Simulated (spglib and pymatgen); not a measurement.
**Mn₂GeO₄ structure problem**

This cell was written in a non-standard basis with a shifted origin.

```
Mn2GeO4
1.0
    8.26522    -5.05958    -7.74634
   -2.33090     1.50655   -13.10951
    3.60484     0.53029   -11.25424
Ge Mn O
4 8 16
Cartesian
  4.09427  -0.46823 -22.31408
  2.45749  -0.13416 -16.90160
  4.07412  -1.67829 -12.20648
  5.71089  -2.01236 -17.61896
  5.43230  -3.28748  -6.71876
  5.06698  -0.36559 -14.69229
  7.57983  -4.62147  -8.95158
  8.21680  -3.60305 -21.13345
  7.26202  -2.92361 -12.38125
  6.41438  -3.86819 -15.50633
  3.23727  -0.72946  -9.02980
  9.38225  -4.35632 -14.57870
  7.95541  -2.28679 -29.67520
  7.96141  -2.71507 -14.50915
  5.16098  -2.11339 -15.91273
  6.97986  -3.24952 -17.59915
  5.04457  -1.14679 -20.98076
  5.75312  -1.43217 -12.71799
  3.00741  -0.03312 -18.60783
  2.53788  -0.93799  -6.90190
  0.93709   0.57837 -11.66231
  3.12382  -0.99973 -13.53980
  6.57848  -3.30848 -10.39687
  3.92081  -0.34458 -11.01418
  1.18852   1.10300 -16.92141
  7.23129  -2.72489 -22.85825
  0.21298   0.14027  -4.84536
  4.74617  -2.22089  -8.69306
```

### Question
What is the symmetry of this crystal? Give space group, standard cell and sites.

### Answer
Orthorhombic, point group mmm, Pearson symbol oP28; the primitive cell holds 28 atoms. Sites, in one of the equivalent choices of origin:

Space group Pnma (No. 62); a = 10.6907 Å, b = 6.2951 Å, c = 5.0639 Å, α = β = γ = 90.00°

| atom | site | symmetry | x | y | z |
|---|---|---|---|---|---|
| Mn | 4a | -1 | 0.0000 | 0.0000 | 0.0000 |
| Mn | 4c | .m. | 0.2210 | 0.7500 | 0.4893 |
| Ge | 4c | .m. | 0.0968 | 0.2500 | 0.4351 |
| O | 4c | .m. | 0.4459 | 0.2500 | 0.2204 |
| O | 4c | .m. | 0.0934 | 0.2500 | 0.7799 |
| O | 8d | 1 | 0.1652 | 0.0285 | 0.2743 |

Structure: Materials Project mp-20223, relaxed with DFT. By spglib and pymatgen, symprec 0.01 Å.
